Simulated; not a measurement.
C2HO3, SMILES C(=O)(O)[C]=O, multiplicity 2.

Geometry: B3LYP-D3(BJ)/def2-SVP. The geometry has at least one imaginary mode, so it is a saddle point at that level. The isomer is the one that the SMILES or the coordinates give; other isomers of the formula were not compared. The values are those of a single conformer.

Two levels are set side by side: PBE/def2-SVPD and CAM-B3LYP/def2-SVPD. Energy differences of separate SCF runs at the same geometry; the states with an electron removed or added have multiplicity 1 and 1. Differences are taken from unrounded values.

| quantity | CAM-B3LYP |
|---|---|
| vertical ionisation energy (eV) | 8.93 |
| vertical electron affinity (eV) | 0.62 |

Task: What does PBE give, and how far is it from CAM-B3LYP? (Estimate from the structure and the level; the computed values follow.)

Result: 
```
quantity                          PBE  PBE minus CAM-B3LYP
-------------------------------  ----  -------------------
vertical ionisation energy (eV)  8.54                -0.39
vertical electron affinity (eV)  0.43                -0.19
```
